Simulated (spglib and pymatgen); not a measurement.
Space group P6₃mc (No. 186); a = 3.198 Å, b = 3.198 Å, c = 5.229 Å, α = 90.00°, β = 90.00°, γ = 120.00°

```tsv
atom	site	symmetry	x	y	z
Co	2b	3m.	0.3333	0.6667	0.0035
O	2b	3m.	0.3333	0.6667	0.3716
```

Problem. With the formal charges Co +2, O -2, give the electrostatic site potentials and the Ewald energy per formula unit.

Solution. Ewald energy -48.25 eV per CoO (-4656 kJ/mol). Potentials: Co (2b) -24.13 V, O (2b) 24.13 V (zero of potential: the cell average). This is the point-charge term alone, without repulsion, polarisation or covalency.

The structure is the DFT-relaxed one (GGA, GGA+U or r2SCAN) of Materials Project entry mp-19128. (spglib and pymatgen; tolerance 0.01 Å.)
